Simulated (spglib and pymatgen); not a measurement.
```cif
data_Cl3MnTl
_chemical_formula_sum 'Mn1 Tl1 Cl3'
_space_group_name_H-M_alt 'Pm-3m'
_space_group_IT_number 221
_space_group_name_Hall '-P 4 2 3'
_cell_length_a 5.06927
_cell_length_b 5.06927
_cell_length_c 5.06927
_cell_angle_alpha 90.000
_cell_angle_beta 90.000
_cell_angle_gamma 90.000
loop_
_atom_site_label
_atom_site_type_symbol
_atom_site_symmetry_multiplicity
_atom_site_Wyckoff_symbol
_atom_site_fract_x
_atom_site_fract_y
_atom_site_fract_z
_atom_site_occupancy
Mn1 Mn 1 b 0.50000 0.50000 0.50000 1
Tl1 Tl 1 a 0.00000 0.00000 0.00000 1
Cl1 Cl 3 c 0.00000 0.50000 0.50000 1
```

**Question.** Treat the ions as point charges Mn +2, Tl +1, Cl -1: what are the Madelung potentials and the lattice sum per formula unit?

**Answer.** Ewald energy -35.16 eV per MnTlCl3 (-3392 kJ/mol). Potentials: Mn (1b) -17.58 V, Tl (1a) -7.65 V, Cl (3c) 9.17 V (zero of potential: the cell average). This is the point-charge term alone, without repulsion, polarisation or covalency.

Structure: Materials Project mp-570290, relaxed with DFT. Analysis: spglib and pymatgen, 0.01 Å.
